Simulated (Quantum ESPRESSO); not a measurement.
# Habitual settings against a tight run: HfPd5 (P1, 6 atoms in the cell)

Self-consistent single point.

```
HfPd5
1.0
    1.99716    -5.86215     0.00000
    1.99716     5.86215     0.00000
    0.00000     0.00000     3.98860
Hf Pd
1 5
Direct
  0.00442   0.99734   0.00787
  0.33469   0.66209   0.99698
  0.66158   0.33566   0.99051
  0.50533   0.50522   0.50233
  0.81798   0.15794   0.51452
  0.17600   0.84175   0.48780
```

Computed with PBEsol, GBRV 1.5 ultrasoft (PBESOL) pseudopotentials (plane waves; Quantum ESPRESSO).

Base settings: ecutwfc = 40 Ry; ecutrho = 320 Ry; occupations = smearing; smearing = marzari-vanderbilt; degauss = 0.019992 Ry; potentials = {Hf: hf_pbesol_v1.uspp.F.UPF, Pd: pd_pbesol_v1.4.uspp.F.UPF}; K_POINTS = automatic 5 5 5 0 0 0; conv_thr = 1e-10 Ry.

Tight run (finer mesh or higher cutoff; not a proven limit): ecutwfc: 40 Ry → 56 Ry; ecutrho: 320 Ry → 448 Ry; conv_thr: 1e-10 Ry → 7.3e-11 Ry; K_POINTS: automatic 5 5 5 0 0 0 → automatic 7 7 7 0 0 0. It gave Fermi level (on the code's own zero) 18.40 eV; pressure -3.60 GPa; largest force (vector length) 0.866 eV/Å.

Quick runs, as changes from the base:
- A: the base itself
- B: ecutwfc: 40 Ry → 20 Ry; ecutrho: 320 Ry → 160 Ry; smearing: marzari-vanderbilt → gaussian; degauss: 0.019992 Ry → 0.0147 Ry; K_POINTS: automatic 5 5 5 0 0 0 → automatic 4 4 4 0 0 0
- C: ecutwfc: 40 Ry → 32 Ry; ecutrho: 320 Ry → 256 Ry; conv_thr: 1e-10 Ry → 7.3e-05 Ry; K_POINTS: automatic 5 5 5 0 0 0 → automatic 2 2 2 0 0 0
- D: ecutwfc: 40 Ry → 32 Ry; ecutrho: 320 Ry → 256 Ry; degauss: 0.019992 Ry → 0.0147 Ry; pseudopotentials: {Hf: hf_pbesol_v1.uspp.F.UPF, Pd: pd_pbesol_v1.4.uspp.F.UPF} → {Hf: hf_lda_v1.uspp.F.UPF, Pd: pd_lda_v1.4.uspp.F.UPF}; K_POINTS: automatic 5 5 5 0 0 0 → automatic 6 6 6 1 1 1 [LDA (PZ)]
- E: ecutwfc: 40 Ry → 24 Ry; ecutrho: 320 Ry → 192 Ry; smearing: marzari-vanderbilt → fermi-dirac; degauss: 0.019992 Ry → 0.0147 Ry; K_POINTS: automatic 5 5 5 0 0 0 → automatic 3 3 3 0 0 0

Energies are extrapolated to zero smearing width, which holds to low order in the width alone (under cold and Methfessel-Paxton smearing the free energy itself is taken).

Dashes: pressure of C, not trusted under this conv_thr with d or f elements; energy of D, another energy zero.

† marks runs with another functional, U, potentials or spin treatment: their distance from the tight run is not a convergence error alone.

The count of work is k-points × plane waves × bands × iterations; it is no time. Core times come from one kind of shared machine and are given to one figure; runs under 30 s give none.

The starting cell comes from a database of computed structures (which also holds hypothetical and non-ambient phases and stackings), without a prior relaxation at this level. Its atoms were displaced at random from the sites of space group no. 65. Spin polarisation is off. In the base run, with a pressure of about -4 GPa the cell is away from its equilibrium volume at this level.

```csv
run,energy less tight (meV/atom),pressure less tight (GPa),largest miss in a force vector (eV/Å),count of work / tight,core time / tight (rough)
A,9.5,-0.15,0.016,0.22,0.2
B,12622.0,-547.29,0.850,0.040,0.06
C,172.7,–,0.335,0.014,0.05
D†,–,-18.22,0.059,0.27,0.5
E,3390.5,-199.20,0.279,0.023,0.06
```

Among the runs at the tight run's level, the energy misses run from 9.5 to 12622.0 meV/atom.

Left out of this page: 1 run of the series outside the window shown, repeating another row's setting, or not comparable.
